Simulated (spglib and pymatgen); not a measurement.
Simulated powder pattern, Co Kα, λ = 1.79026 Å (kinematic, ideal powder, no thermal factors, no anomalous dispersion; the 14 strongest lines at most, above 1 %, up to 2θ = 90°):

| 2θ (°) | I/Imax (%) |
|---|---|
| 25.78 | 100 |
| 29.43 | 45 |
| 31.63 | 47 |
| 34.50 | 40 |
| 37.19 | 90 |
| 41.36 | 40 |
| 41.42 | 51 |
| 41.74 | 37 |
| 47.78 | 29 |
| 52.89 | 31 |
| 52.99 | 30 |
| 53.04 | 25 |
| 54.32 | 27 |
| 61.07 | 22 |

Question: To which candidate does the pattern belong?
A. EuTmCuS3, Cmcm (No. 63), a = 3.8828 Å, b = 12.8121 Å, c = 10.0757 Å, α = β = γ = 90.00°
B. HoCuPbS3, Cmc2₁ (No. 36), a = 3.9500 Å, b = 13.1203 Å, c = 10.2285 Å, α = β = γ = 90.00°
C. TmCuPbS3, Cmc2₁ (No. 36), a = 3.9216 Å, b = 13.1361 Å, c = 10.1393 Å, α = β = γ = 90.00°

Answer: C, TmCuPbS3, Cmc2₁ (No. 36), a = 3.9216 Å, b = 13.1361 Å, c = 10.1393 Å, α = β = γ = 90.00°

Other candidates: EuTmCuS3, DFT-relaxed, Materials Project mp-12728; HoCuPbS3, DFT-relaxed, Materials Project mp-1224006.

Coordinates from mp-1216911 of the Materials Project (computed, not measured). Worked out with spglib and pymatgen to 0.01 Å.
